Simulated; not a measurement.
A user runs the unnamed code on AlN (P6_3/mmc, 4 atoms in the cell) and asks whether the run is sound. The aim is a self-consistent single point with DFT, PBEsol, plane waves, default PAW files made with PBE.

Cell that was meant: a = 3.0986 Å, b = 3.0986 Å, c = 4.3187 Å, α = 90.00°, β = 90.00°, γ = 120.00°.

Part of the input:

Input for the unnamed code:
```yaml
    - { symbol: Al, position_ang: [0.000000, 0.000000, 2.159327] }
    - { symbol: N, position_ang: [-0.000002, 1.788964, 1.079663] }
    - { symbol: N, position_ang: [1.549288, 0.894480, 3.238990] }
basis:
  ecutrho_ratio: 1
kpoints:
  mp_grid: { grid: [8, 8, 5] }
hamiltonian:
```

Output (repeated stretches shortened):

```
   [... lines left out ...]
PAW frozen core: N, regenerated for the run's functional, and the local potential with it
Initial density: superposition of atomic densities (neutral atoms: chi_scale 0, normalization atom), corrected by the library's trained network
Initial wavefunctions: pseudopotential atomic-orbital guess
Eigensolver: davidson
Functional: x = pbesol(κ = 0.804, μ = 0.12345679012345678), c = pbesol(β = 0.046)
SCF iter   1: F=—  HF=-1808.467864 eV  |F-HF|=—  |Δ(HF+E_count)|=         —  Δρ=1.49e-2  dr2=8.11e-2  ethr=1.77e-3  ⟨swp⟩=5.2  Hψ=2304  notcnv=0
all-band conjugate gradients solve this SCF's bands
preconditioner: auto → none
SCF iter   2: F=—  HF=-1808.448494 eV  |F-HF|=—  |Δ(HF+E_count)|=   1.94e-2  Δρ=6.70e-3  dr2=1.29e-2  ethr=5.07e-4  ⟨swp⟩=2.5  Hψ=896  notcnv=0
SCF iter   3: F=—  HF=-1808.444650 eV  |F-HF|=—  |Δ(HF+E_count)|=   3.84e-3  Δρ=1.35e-3  dr2=2.01e-4  ethr=8.06e-5  ⟨swp⟩=2.1  Hψ=550  notcnv=0
SCF iter   4: F=—  HF=-1808.444653 eV  |F-HF|=—  |Δ(HF+E_count)|=   3.53e-6  Δρ=1.03e-4  dr2=1.37e-6  ethr=1.25e-6  ⟨swp⟩=2.4  Hψ=546  notcnv=0
SCF iter   5: F=—  HF=-1808.444307 eV  |F-HF|=—  |Δ(HF+E_count)|=   3.46e-4  Δρ=3.21e-5  dr2=2.85e-7  ethr=8.57e-9  ⟨swp⟩=2.7  Hψ=663  notcnv=0
SCF iter   6: F=-1808.444307 eV  HF=-1808.444307 eV  |F-HF|=1.18e-8  |Δ(HF+E_count)|=   2.84e-7  Δρ=1.08e-5  dr2=3.33e-8  ethr=6.25e-10  ⟨swp⟩=5.5  Hψ=1868  notcnv=0
SCF 1 converged in 6 iterations: F = -1808.444307 eV  dr2 = 3.33e-8
Free energy (F): -1808.444307 eV
Internal energy: -1808.444304 eV  (E = F + TS)
E sigma→0 (E₀):  -1808.444305 eV
Entropy (-TS):   -0.000004 eV (-0.001 meV/atom)
Fermi energy:    11.872726 eV
--- Forces (eV/Å), atoms counted from 1 ---
  atom   1  Al     0.00000000    -0.00000000     0.00000000
   [... zero for the other atoms too ...]
--- Stress (GPa, compression-positive) ---
      -52.582765       0.000000       0.000000
        0.000000     -52.582765       0.000000
        0.000000       0.000000      95.659934
  P = ⅓ Tr σ = -3.1685 GPa (-31.685 kbar)
  The stress holds the Pulay correction, which leaves out the density cutoff's part. Without it, at fixed plane waves, as pw.x and ABINIT print it …
settings of this run that can trade accuracy for cost: basis.ecutrho_ratio < 4. Do not mix this run's numbers with those of runs without the same settings …
```

Task: Is this run sound? If not, what is wrong?

Result: The run is not sound. The fault is a density cutoff or grid that is too coarse. The charge density holds wave vectors up to twice those of the orbitals (four times the energy cutoff), and augmentation charges need more still. To fix it, restore the density cutoff. The run converged in 6 iterations without an error; against the sound input the free energy goes up by 6.4 meV/atom, the pressure goes from -0.39 to -3.17 GPa and the gap on the mesh moves little (1.658 to 1.664 eV). The full log also holds (shortened here): “WARN basis.ecutrho_ratio = 1 (ecutrho = 420 eV) is below the records' recommended cutoff”. At a fixed set of plane waves, without the program's Pulay estimate, the pressure is -3.70 GPa against -0.94 GPa.

An input that runs soundly differs in these lines (not the only fix; some lines may just follow from the change or write a value another way):
```diff
-basis:
-  ecutrho_ratio: 1
```

With that input, the run converged in 6 iterations: free energy E − TS (on the zero of these files) -1808.4699 eV; gap on the k-point mesh 1.66 eV; pressure -0.39 GPa (DFT, PBEsol, plane waves, default PAW files made with PBE).

On the sound input: the starting cell was generated: these elements placed on a structure prototype, without a prior relaxation; it need not be a known phase or ordering of this composition. Its lattice was rescaled by a random factor within 2.5 % of one. The unnamed code's pressure includes its estimate of the finite-basis (Pulay) stress. Without the estimate this run gives -0.94 GPa.
